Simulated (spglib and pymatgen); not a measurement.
Film: NaErCu2F8, I422 (No. 97), a = b = 5.4275 Å, c = 10.3167 Å, α = β = γ = 90.00°.

Substrate: GaN, P6₃mc (No. 186), a = b = 3.1889 Å, c = 5.1924 Å, α = β = 90.00°, γ = 120.00°; face (100).

**Question.** How well do low-index faces of NaErCu2F8 match GaN (100)? Give a small common cell within about 3 % in length and 1 % in angle.

**Answer.** Several could match; the one computed here: lattice matching after Zur and McGill, cells up to 250 Å², about 3 % in length and 1 % in angle, strain as put on the film; geometry alone, chemistry at the interface ignored.

```json
[
 {"film face": "(001)", "film meshes": "none", "substrate meshes": "–", "area (Å²)": "–", "side 1 (Å)": "–", "side 2 (Å)": "–", "angle (°)": "–", "strain 1 (%)": "–", "strain 2 (%)": "–"},
 {"film face": "(100)", "film meshes": "3", "substrate meshes": "10", "area (Å²)": "165.6", "side 1 (Å)": "10.38", "side 2 (Å)": "15.94", "angle (°)": "90.0", "strain 1 (%)": "+0.7", "strain 2 (%)": "-2.1"},
 {"film face": "(110)", "film meshes": "5", "substrate meshes": "12", "area (Å²)": "198.7", "side 1 (Å)": "6.38", "side 2 (Å)": "31.32", "angle (°)": "84.2", "strain 1 (%)": "-0.8", "strain 2 (%)": "+1.3"},
 {"film face": "(101)", "film meshes": "none", "substrate meshes": "–", "area (Å²)": "–", "side 1 (Å)": "–", "side 2 (Å)": "–", "angle (°)": "–", "strain 1 (%)": "–", "strain 2 (%)": "–"}
]
```

GaN: Coordinates from mp-804 of the Materials Project (computed, not measured).

Structure: Materials Project mp-1210068, relaxed with DFT. Worked out with spglib and pymatgen to 0.01 Å.
